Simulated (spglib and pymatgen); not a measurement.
Simulated powder pattern, Cu Kα, λ = 1.54184 Å (kinematic, ideal powder, no thermal factors, no anomalous dispersion; the 14 strongest lines at most, above 1 %, up to 2θ = 90°):

| 2θ (°) | I/Imax (%) |
|---|---|
| 21.69 | 28 |
| 22.13 | 19 |
| 24.54 | 27 |
| 31.06 | 29 |
| 31.38 | 84 |
| 34.90 | 81 |
| 35.08 | 100 |
| 39.82 | 41 |
| 43.70 | 37 |
| 44.80 | 34 |
| 55.09 | 21 |
| 58.02 | 36 |
| 60.59 | 23 |
| 64.37 | 22 |

Problem. To which candidate does the pattern belong?
A) NdSi2Ni, Cmcm (No. 63), a = 4.1426 Å, b = 16.3894 Å, c = 4.0460 Å, α = β = γ = 90.00°
B) SrSi3Ni, I4mm (No. 107), a = b = 4.1723 Å, c = 9.7816 Å, α = β = γ = 90.00°
C) Nd(SiNi)2, I4/mmm (No. 139), a = b = 4.0421 Å, c = 9.5590 Å, α = β = γ = 90.00°
D) NdSiNi4, Cmmm (No. 65), a = 5.1340 Å, b = 8.2104 Å, c = 3.9257 Å, α = β = γ = 90.00°

Solution. A, NdSi2Ni, Cmcm (No. 63), a = 4.1426 Å, b = 16.3894 Å, c = 4.0460 Å, α = β = γ = 90.00°

Other candidates: SrSi3Ni, DFT-relaxed, Materials Project mp-1069139; Nd(SiNi)2, DFT-relaxed, Materials Project mp-4007; NdSiNi4, DFT-relaxed, Materials Project mp-1070857.

Structure: Materials Project mp-3734, relaxed with DFT. (spglib and pymatgen; tolerance 0.01 Å.)
